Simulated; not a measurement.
# Offsets and T(E) for BeTe/ZnS, part 3 of 5

Wanted: offsets, T(E) and decay with thickness for BeTe/ZnS. The lead is BeTe zinc blende(111) and the layer set into it ZnS zinc blende(111), on a common net of side 3.854 Å (-3.7 % and +0.0 % against typed lattice constants near PBE's). Layer spacings come from each crystal relaxed along the normal on that net, and the joins take bond lengths estimated from both crystals. The first steps treat the bulk crystals alone. r2SCAN has lattice constants of its own, so the true strain differs.

r2SCAN DFT, plane waves, PAW files (the session's first sound run).

So far. Step 5 (The bulk crystal and its band edges, strain -0.037 …): The searched edges give 1.97 eV, as on the mesh.

## (6) Transmission through the layer, stack BeTe 12 / ZnS 2, barrier thickness 3.44 Å

This step: r2SCAN DFT, plane waves, PAW files; ballistic transmission by layer matching, the first crystal as both leads.

System of this step: BeTe (12) / ZnS (2). The cell holds 14 atoms: 6 Te, 6 Be, 1 S and 1 Zn. Cell: a = 3.854 Å, b = 3.854 Å, c = 23.076 Å, α = 94.8°, β = 85.2°, γ = 120.0°. Regions: 0: BeTe, 12 atoms (6 Te and 6 Be); 1: ZnS, 2 atoms (1 S and 1 Zn). The structure's axis is c.

The layer is set into the first crystal, whose middle serves as both leads. T(E) is solved over a window about the lead's gap, at the wavevectors (0, 0) and (0, 0.5).

input.yaml reads:

```yaml
crystal:
  lattice:
    - [3.854, 0.0, 0.0]
    - [-1.927, 3.3376619062, 0.0]
    - [1.927, -1.1125539687, 22.9685287434]
  atoms:
    - { symbol: Te, position: [0.0, 0.0, 0.0] }
    - { symbol: Be, position: [0.32070878, 0.67929122, 0.0378736601] }
    - { symbol: Te, position: [0.2852504364, 0.7147495636, 0.1442486907] }
    - { symbol: Be, position: [0.6059592164, 0.3940407836, 0.1821223509] }
    - { symbol: Te, position: [0.5705008728, 0.4294991272, 0.2884973815] }
    - { symbol: Be, position: [-0.1087903472, 0.1087903472, 0.3263710416] }
    - { symbol: Te, position: [-0.1442486907, 0.1442486907, 0.4327460722] }
    - { symbol: Be, position: [0.1764600892, 0.8235399108, 0.4706197323] }
    - { symbol: Te, position: [0.1410017457, 0.8589982543, 0.576994763] }
    - { symbol: Be, position: [0.4617105256, 0.5382894744, 0.6148684231] }
    - { symbol: Te, position: [0.4262521821, 0.5737478179, 0.7212434537] }
    - { symbol: Be, position: [-0.2530390379, 0.2530390379, 0.7591171138] }
    - { symbol: S, position: [-0.2834478869, 0.2834478869, 0.8503436608] }
    - { symbol: Zn, position: [0.0389712898, 0.9610287102, 0.8830861307] }
kpoints:
  mp_grid: { grid: [8, 8, 1] }
scf:
  occupations: { method: fixed }
  max_iter: 120
hamiltonian:
  xc: r2scan
output:
  eigenvalues: true
  transmission:
    leads: [[5, 7]]
    kpoints: [[0.0, 0.0], [0.0, 0.5]]
    e_range: [-1.5, 4.0]
    de: 0.07
  write_potential: true
  write_density: true
  volumetric_format: npy
```

Launch:

```
> dft run input.yaml --threads 4 --pin off --max-ram 10240MiB --backend cpu --events-out ev --progress --plain --runs-dir out
```

Numbers of over 12 decimals in the logs are rounded to 6 here.

Output:

```text
Warning: crystal.symmetry: narrowed to the stabiliser of the k-point mesh — unitary ops 6 → 2; excluded 4 operations that carry a point of the 8×8×1 mesh (shift [0, 0, 0]) off the mesh (the run samples exactly the mesh kpoints.mp_grid names, as under crystal.symmetry.detect: false, and its converged state has the mesh's symmetry, not the crystal's; ε∞, the Born charges and the force constants of a linear response (`dielectric:` by the response, `phonons.method: dfpt`) are averaged over those of the crystal's operations that the state keeps within a tolerance, where `mesh_tensors`, `unaveraged_element` or `gamma_mean_max_change_ev_ang2` stands beside them; [rest of the remark cut]
[...]
Crystal: 14 atoms, lattice volume = 295.452 Å³
Basis set: ecut = 500 eV, 7409 PW (Γ), exchange–correlation on 120×120×720 points (64 copies of the dense FFT grid, shifted against one another)
Bands: 77, of which v1, the nominal top of the filled ones, is band 63 counted from 1 (62 counted from 0)
Symmetry: 2 space group operations
k-points: 21 of 64 (time reversal used)
[...]
SCF iter   1: F=—  HF=-46767.541100 eV  |F-HF|=—  |Δ(HF+E_count)|=         —  Δρ=6.61e-3  dr2=1.05e-1  dr2_τ=1.26e-1  ethr=1.77e-3  ⟨swp⟩=5.8  Hψ=6009  notcnv=0  defer=236
[...]
SCF iter   8: F=-46767.759585 eV  HF=-46767.759585 eV  |F-HF|=1.08e-9  |Δ(HF+E_count)|=   2.32e-7  Δρ=2.58e-6  dr2=3.13e-8  dr2_τ=3.41e-10  ethr=7.94e-11  ⟨swp⟩=16.5  Hψ=9086  notcnv=0
SCF 1 converged in 8 iterations: F = -46767.759585 eV  dr2 = 3.13e-8
[...]
transmission: 13 of 64 steps passed
transmission: 21 of 64 steps passed
[...]
transmission: 64 of 64 steps passed
SCF converged after 8 iterations
Free energy (F): -46767.759585 eV
[...]
Internal energy: -46767.759585 eV  (E = F + TS)
E sigma→0 (E₀):  -46767.759585 eV
Fermi energy:    7.877589 eV
[...]
--- Band table (eV; the first three rows and the last of 21) ---
  k-point 0: bands = [... 59 lower, 7.6596, 7.6596, 7.8776, 7.8776, 9.8479, 11.5600, 11.9144, 11.9832, ... 10 higher]
  k-point 1: bands = [... 59 lower, 7.1269, 7.1414, 7.4429, 7.6161, 10.4019, 11.4069, 11.8125, 11.8892, ... 10 higher]
  k-point 2: bands = [... 59 lower, 6.6009, 6.7379, 6.8345, 7.0922, 10.7453, 10.9132, 10.9469, 11.3630, ... 10 higher]
  k-point 20: bands = [... 59 lower, 5.9232, 6.0235, 6.2792, 6.4368, 9.9217, 10.4504, 10.6415, 10.7011, ... 10 higher]
--- Transmission ---
  basis      : 139 plane waves across, 32 finite elements along
  points     : 2, as listed
  energies   : 79 from -1.500000 to 3.960000 eV about the Fermi level, 0.070000 eV apart; the leads are filled to 0.985147 eV, and channels, transmission and decay are at 1.020000 eV
  crystal 0  : Te1Be1, at the sites [5, 7], period 3.3132 Å, over 19.88 Å; its Hamiltonian steps by up to 29.5 meV: too much for a lead, lay more layers or, if its atoms are ordered, name the step of that order
    offset         : up to 0.0000 Å between an atom of the period and one for which it stands
    channels       : 0.000000e0 a spin
    conductance    : none, the energies end too early or step too widely for 300 K: set another output.transmission.e_range or a lower de, or, where they end at an eighth of basis.ecutwfc, a higher one
    slowest decay  : 0.1588 /Å at (0.0000, 0.0000)
  junction   : crystal 0 to crystal 0, 11.60 to 31.25 Å
    transmission   : 0.000000e0 a spin
[...]
```

The job ended after 32 s (4 threads of Arm Neoverse V2, shared host; peak memory 1.7 GiB).

Numbers from this step:

* free energy: -46767.7596 eV
* Fermi energy: 7.878 eV
* gap on the k-mesh: 1.970 eV
* potential step in the lower lead: 29.5 meV
* slowest decay in the lead, at its filling level: 0.1588 Å⁻¹

One spin. Table of transmission, mean over the listed wavevectors by energy, zero at the highest filled level on the SCF mesh:

energy (eV), transmission, mean over the listed wavevectors and a bar:
```
    -1.50      0.513 #################
    -1.36      0.422 ##############
    -1.22      0.397 #############
    -1.08      0.379 ############
    -0.94      0.383 ############
    -0.73      0.372 ############
    -0.59      0.300 ##########
    -0.45      0.136 ####
    -0.31      0.146 #####
    -0.17      0.125 ####
    -0.03      0.061 ##
     0.11      0.000 
     0.25      0.000 
     0.39      0.000 
     0.60      0.000 
     0.74      0.000 
     0.88      0.000 
     1.02      0.000 
     1.16      0.000 
     1.30      0.000 
     1.44      0.000 
     1.58      0.000 
     1.72      0.000 
     1.86      0.000 
     2.07      0.403 #############
     2.21      0.448 ##############
     2.35      0.477 ###############
     2.42      0.479 ###############
     2.49      0.450 ###############
     2.63      0.084 ###
     2.77      0.273 #########
     2.91      0.486 ################
     3.05      0.551 ##################
     3.19      0.522 #################
     3.40      0.746 ########################
     3.54      0.888 #############################
     3.68      0.927 ##############################
     3.75      0.929 ##############################
     3.82      0.910 #############################
     3.96      0.506 ################
```

Lower lead, k parallel (0, 0); values up to 1.5 1/Å, a degenerate pair printed once or twice; energies at which all values exceed this have no row. The Im kz of the slowest decaying states by energy, zero at the highest filled level on the SCF mesh:

| energy (eV) | decay 1 (Å⁻¹) | decay 2 (Å⁻¹) | decay 3 (Å⁻¹) | decay 4 (Å⁻¹) |
| --- | --- | --- | --- | --- |
| -1.5000 | 0.430 | 0.430 | 1.26 | - |
| -1.2200 | 0.259 | 0.259 | 1.23 | - |
| -1.0100 | 1.22 | - | - | - |
| -0.7300 | 1.20 | - | - | - |
| -0.5200 | 1.18 | - | - | - |
| -0.2400 | 0.0771 | 1.16 | 1.50 | - |
| -0.0300 | 0.104 | 1.14 | 1.47 | - |
| 0.2500 | 0.127 | 0.194 | 0.194 | 1.12 |
| 0.5300 | 0.143 | 0.281 | 1.09 | 1.40 |
| 0.7400 | 0.151 | 0.319 | 1.07 | 1.37 |
| 1.0200 | 0.159 | 0.352 | 1.05 | 1.33 |
| 1.2300 | 0.162 | 0.368 | 1.03 | 1.30 |
| 1.5100 | 0.163 | 0.380 | 0.997 | 1.25 |
| 1.7200 | 0.162 | 0.384 | 0.975 | 1.22 |
| 2.0000 | 0.157 | 0.383 | 0.944 | 1.17 |
| 2.2800 | 0.149 | 0.375 | 0.912 | 1.12 |
| 2.4900 | 0.139 | 0.366 | 0.887 | 1.08 |
| 2.7700 | 0.121 | 0.347 | 0.852 | 1.03 |
| 2.9800 | 0.101 | 0.328 | 0.824 | 0.982 |
| 3.2600 | 0.0514 | 0.294 | 0.784 | 0.914 |
| 3.4700 | 0.260 | 0.752 | 0.853 | - |
| 3.7500 | 0.195 | 0.597 | 0.706 | 0.706 |

Lower lead, k parallel (0, 0.5); values up to 1.5 1/Å, a degenerate pair printed once or twice; energies at which all values exceed this have no row. The Im kz of the slowest decaying states by energy, zero at the highest filled level on the SCF mesh:

| energy (eV) | decay 1 (Å⁻¹) | decay 2 (Å⁻¹) | decay 3 (Å⁻¹) | decay 4 (Å⁻¹) |
| --- | --- | --- | --- | --- |
| -1.50 | 0.0639 | 0.301 | 1.11 | - |
| -1.29 | 0.102 | 0.125 | 0.305 | 1.08 |
| -1.08 | 0.160 | 0.204 | 0.306 | 1.06 |
| -0.87 | 0.185 | 0.260 | 0.306 | 1.03 |
| -0.66 | 0.204 | 0.300 | 0.304 | 0.996 |
| -0.38 | 0.223 | 0.299 | 0.337 | 0.954 |
| -0.17 | 0.233 | 0.293 | 0.358 | 0.922 |
| -0.03 | 0.239 | 0.289 | 0.369 | 0.899 |
| 0.04 | 0.241 | 0.286 | 0.374 | 0.888 |
| 0.25 | 0.247 | 0.277 | 0.386 | 0.853 |
| 0.46 | 0.250 | 0.266 | 0.395 | 0.817 |
| 0.67 | 0.252 | 0.253 | 0.401 | 0.778 |
| 0.88 | 0.238 | 0.252 | 0.405 | 0.738 |
| 1.09 | 0.219 | 0.250 | 0.408 | 0.696 |
| 1.37 | 0.189 | 0.245 | 0.407 | 0.635 |
| 1.58 | 0.159 | 0.239 | 0.405 | 0.586 |
| 1.79 | 0.119 | 0.231 | 0.402 | 0.531 |
| 2.00 | 0.0381 | 0.222 | 0.396 | 0.471 |
| 2.21 | 0.210 | 0.390 | 0.403 | - |
| 2.42 | 0.195 | 0.324 | 0.381 | - |
| 2.63 | 0.177 | 0.228 | 0.372 | - |
| 2.84 | 0.0968 | 0.155 | 0.360 | - |
| 3.12 | 0.112 | 0.342 | - | - |
| 3.33 | 0.0538 | 0.326 | - | - |
| 3.54 | 0.308 | - | - | - |
| 3.75 | 0.288 | - | - | - |
| 3.96 | 0.0258 | 0.265 | - | - |

At the listed wavevectors the lead's channels close after +0.04 eV and open again at +2.07 eV (grid energies). At +2.27 eV, 0.2 eV over the upper of these grid energies, the mean transmission is 0.46, and at -0.16 eV it is 0.12. In the worse lead the potential repeats within 30 meV, which the program flags as too much for a lead, so a field runs through the lead, as a polar stacking gives, or the lead is short.

## (7) Transmission through the layer, stack BeTe 12 / ZnS 4, barrier thickness 6.53 Å

System of this step: BeTe (12) / ZnS (4). The cell holds 16 atoms: 6 Te, 6 Be, 2 S and 2 Zn. Its edges and angles: a = 3.854 Å, b = 3.854 Å, c = 26.153 Å, α = 85.8°, β = 94.2°, γ = 120.0°. Regions: 0: BeTe, 12 atoms (6 Te and 6 Be); 1: ZnS, 4 atoms (2 S and 2 Zn). The structure's axis is c.

A thicker layer on the same net, with the same lead.

input.yaml reads:

```yaml
crystal:
  lattice:
    - [3.854, 0.0, 0.0]
    - [-1.927, 3.3376619062, 0.0]
    - [-1.927, 1.1125539687, 26.0579762903]
  atoms:
    - { symbol: Te, position: [0.0, 0.0, 0.0] }
    - { symbol: Be, position: [0.3444611129, 0.6555388871, 0.0333833388] }
    - { symbol: Te, position: [0.3757154964, 0.6242845036, 0.1271464891] }
    - { symbol: Be, position: [0.7201766093, 0.2798233907, 0.1605298279] }
    - { symbol: Te, position: [0.7514309928, 0.2485690072, 0.2542929783] }
    - { symbol: Be, position: [0.0958921057, -0.0958921057, 0.2876763171] }
    - { symbol: Te, position: [0.1271464891, -0.1271464891, 0.3814394674] }
    - { symbol: Be, position: [0.4716076021, 0.5283923979, 0.4148228062] }
    - { symbol: Te, position: [0.5028619855, 0.4971380145, 0.5085859566] }
    - { symbol: Be, position: [0.8473230985, 0.1526769015, 0.5419692954] }
    - { symbol: Te, position: [0.8785774819, 0.1214225181, 0.6357324457] }
    - { symbol: Be, position: [0.2230385948, -0.2230385948, 0.6691157845] }
    - { symbol: S, position: [0.2498421545, -0.2498421545, 0.7495264635] }
    - { symbol: Zn, position: [0.5927956563, 0.4072043437, 0.7783869688] }
    - { symbol: S, position: [0.6226956654, 0.3773043346, 0.8680869961] }
    - { symbol: Zn, position: [0.9656491671, 0.0343508329, 0.8969475013] }
kpoints:
  mp_grid: { grid: [8, 8, 1] }
scf:
  occupations: { method: fixed }
  max_iter: 120
hamiltonian:
  xc: r2scan
output:
  eigenvalues: true
  transmission:
    leads: [[5, 7]]
    kpoints: [[0.0, 0.0], [0.0, 0.5]]
    e_range: [-1.5, 4.0]
    de: 0.07
  write_potential: true
  write_density: true
  volumetric_format: npy
  elf: true
```

Output:

```text
[...]
Crystal: 16 atoms, lattice volume = 335.193 Å³
Basis set: ecut = 500 eV, 8405 PW (Γ), exchange–correlation on 120×120×768 points (64 copies of the dense FFT grid, shifted against one another)
Bands: 88, of which v1, the nominal top of the filled ones, is band 72 counted from 1 (71 counted from 0)
Symmetry: 2 space group operations
k-points: 21 of 64 (time reversal used)
[...]
SCF iter   1: F=—  HF=-51000.996902 eV  |F-HF|=—  |Δ(HF+E_count)|=         —  Δρ=8.12e-3  dr2=1.69e-1  dr2_τ=1.32e-1  ethr=1.77e-3  ⟨swp⟩=5.9  Hψ=6748  notcnv=0  defer=280
[...]
SCF iter   9: F=-51001.207261 eV  HF=-51001.207261 eV  |F-HF|=4.05e-9  |Δ(HF+E_count)|=   1.39e-7  Δρ=2.47e-6  dr2=2.64e-8  dr2_τ=3.18e-10  ethr=6.94e-11  ⟨swp⟩=2.0  Hψ=4660  notcnv=0
SCF 1 converged in 9 iterations: F = -51001.207261 eV  dr2 = 2.64e-8
[...]
transmission: 13 of 72 steps passed
transmission: 21 of 72 steps passed
[...]
transmission: 72 of 72 steps passed
SCF converged after 9 iterations
Free energy (F): -51001.207261 eV
[...]
Internal energy: -51001.207261 eV  (E = F + TS)
E sigma→0 (E₀):  -51001.207261 eV
Fermi energy:    7.755311 eV
[...]
--- Band table (eV; the first three rows and the last of 21) ---
  k-point 0: bands = [... 68 lower, 7.5631, 7.5631, 7.7553, 7.7553, 9.5431, 9.9930, 11.5167, 11.7912, ... 12 higher]
  k-point 1: bands = [... 68 lower, 6.9569, 7.0404, 7.3033, 7.5095, 10.1174, 10.6294, 11.3093, 11.6923, ... 12 higher]
  k-point 2: bands = [... 68 lower, 6.4609, 6.5498, 6.7425, 6.9688, 10.5696, 10.7248, 10.8393, 10.9858, ... 12 higher]
  k-point 20: bands = [... 68 lower, 5.8391, 6.0749, 6.1020, 6.3459, 9.8284, 10.3009, 10.3947, 10.4850, ... 12 higher]
--- Transmission ---
  basis      : 139 plane waves across, 36 finite elements along
  points     : 2, as listed
[...]
channels       : 0.000000e0 a spin
[...]
slowest decay  : 0.1555 /Å at (0.0000, 0.0000)
  junction   : crystal 0 to crystal 0, 11.60 to 34.34 Å
    transmission   : 0.000000e0 a spin
[...]
```

Elapsed: 45 s, on 4 threads; peak memory 1.9 GiB; 2.9 min of CPU time.

Numbers from this step:

| Item | Value |
| --- | --- |
| free energy | -51001.2073 eV |
| Fermi energy | 7.755 eV |
| gap on the k-mesh | 1.788 eV |
| potential step in the lower lead | 36 meV |

One spin. The transmission, mean over the listed wavevectors by energy, zero at the highest filled level on the SCF mesh:

| energy (eV) | transmission, mean over the listed wavevectors |
| --- | --- |
| -1.50 | 0.336 |
| -1.36 | 0.310 |
| -1.22 | 0.283 |
| -1.08 | 0.250 |
| -0.94 | 0.211 |
| -0.73 | 0.135 |
| -0.59 | 0.0726 |
| -0.45 | 0.00621 |
| -0.31 | 0.00609 |
| -0.17 | 0.00457 |
| -0.03 | 0.00196 |
| 0.11 | 0 |
| 0.25 | 0 |
| 0.39 | 0 |
| 0.60 | 0 |
| 0.74 | 0 |
| 0.88 | 0 |
| 1.02 | 0 |
| 1.16 | 0 |
| 1.30 | 0 |
| 1.44 | 0 |
| 1.58 | 0 |
| 1.72 | 0 |
| 1.86 | 0 |
| 2.07 | 0.214 |
| 2.21 | 0.354 |
| 2.35 | 0.467 |
| 2.42 | 0.491 |
| 2.49 | 0.468 |
| 2.63 | 0.300 |
| 2.77 | 0.136 |
| 2.91 | 0.199 |
| 3.05 | 0.410 |
| 3.19 | 0.530 |
| 3.40 | 0.705 |
| 3.54 | 0.790 |
| 3.68 | 0.843 |
| 3.82 | 0.862 |
| 3.96 | 0.377 |

Electrostatic potential energy in the ca plane at fractional y = 0.000, with atoms of Te and Zn within 0.2 Å of it. With pseudopotentials it is smooth inside the atoms' cores, unlike the true potential.

Ten even steps from '0' (-17 eV) to '9' (12 eV), each cell a mean:
```
57899999987567872585279999999999984000057459
89999999974016853998269999999999985000178624
99999999974026862795379999999999998534789864
99999999986568874222689999999999999888999998
88999999998889998767789987778999999999999999
34799999999999999987678885467899999999999999
52489999999999999986568875468899999999999987
96279999999999999987678987778999999877889852
94379999999999998877789999999999998410378528
22689999999889986322589999999999985000057469
```
Columns run along c (16.0 Å, from fractional 0.39 to 1.00 of the cell; values clipped at the 3rd and 97th percentile), rows up along a (3.9 Å). Atoms in or near the plane, at fractional coordinates: Zn at (0.90, 0.97).

ELF in the ca plane at fractional y = 0.000, with atoms of Te and Zn within 0.2 Å of it. It is the smooth field of the valence electrons, not physical close to the nuclei.

Ten even steps from '0' (0.00) to '9' (0.88), each cell a mean:
```
66641001244324775323564000000000011000026730
55310012466315875102564000000000011100126753
11100013576315875213674001221000011111125766
23210002355324776557873135664200124322112356
66631001233312467789962368997310246653100012
56752000122210124677633689998410256763100023
34663001223210001244213789998410246642112467
03563001223210002477642578986310123221125765
13563000122210146789962246664100011111126752
45662000123212576666873012221000011100126730
```
Columns run along c (16.0 Å, from fractional 0.39 to 1.00 of the cell), rows up along a (3.9 Å). Atoms in or near the plane, at fractional coordinates: Zn at (0.90, 0.97).

Valence density in the ca plane at fractional y = 0.000, with atoms of Te and Zn within 0.2 Å of it. It is the smooth field of the valence electrons, not physical close to the nuclei.

Ten steps, logarithmic in the rise over the least value, from '0' (0 e/Å³) to '9' (23 e/Å³), each cell a mean:
```
21100000011101123565310000000000002699522257
10000000011111124676310000000000001466311235
00000000011111123565310000000000001122100112
00000000011100112333210001110000001110000001
11000000000000001122110012221000001110000000
22110000000000000111110122322100001110000000
54210000000000000011101122322100001110000011
75310000000000000011110112221000001111100123
75210000000000001122110001110000001233211236
43210000000000012233210000000000001588422258
```
Columns run along c (16.0 Å, from fractional 0.39 to 1.00 of the cell), rows up along a (3.9 Å). Atoms in or near the plane, at fractional coordinates: Zn at (0.90, 0.97).

At the listed wavevectors the lead's channels close after +0.04 eV and open again at +2.07 eV (grid energies). At +2.27 eV, 0.2 eV over the upper of these grid energies, the mean transmission is 0.41, and at -0.16 eV it is 0.0044. In the worse lead the potential repeats within 36 meV, which the program flags as too much for a lead, so a field runs through the lead, as a polar stacking gives, or the lead is short.

(Part 3 of 5 ends here.)

[Logs are printed without paths, hosts, clocks, repeated set-up lines and the standing remarks that a program may print on its own settings, such as how far it seeks lower states.]

[Hosts, paths, dates, database ids (printed as entryN), source tags and the programs' standing remarks are cut or masked in the printed files.]
